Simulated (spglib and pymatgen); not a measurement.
CsK3 in Pm-3m

Space group Pm-3m (No. 221); a = 7.034 Å, b = 7.034 Å, c = 7.034 Å, α = 90.00°, β = 90.00°, γ = 90.00°

```json
[
 {"atom": "K", "site": "3c", "symmetry": "4/mm.m", "x": "0.0000", "y": "0.5000", "z": "0.5000"},
 {"atom": "Cs", "site": "1a", "symmetry": "m-3m", "x": "0.0000", "y": "0.0000", "z": "0.0000"}
]
```

The cell is strained by +2 % along [001]; perpendicular directions and fractional coordinates are kept.

Problem. Which space group has the crystal after this change?

Solution. Tetragonal, point group 4/mmm (order 16, from 48), Pearson symbol tP4. Geometry alone; nothing is said of energy. Sites in one of the equivalent settings:

Space group P4/mmm (No. 123); a = b = 7.034 Å, c = 7.175 Å, α = β = γ = 90.00°

```csv
atom,site,symmetry,x,y,z
K,2e,mmm.,0.0000,0.5000,0.5000
K,1c,4/mmm,0.5000,0.5000,0.0000
Cs,1a,4/mmm,0.0000,0.0000,0.0000
```

The structure is the DFT-relaxed one (GGA, GGA+U or r2SCAN) of Materials Project entry mp-1185543. (spglib and pymatgen; tolerance 0.01 Å.)
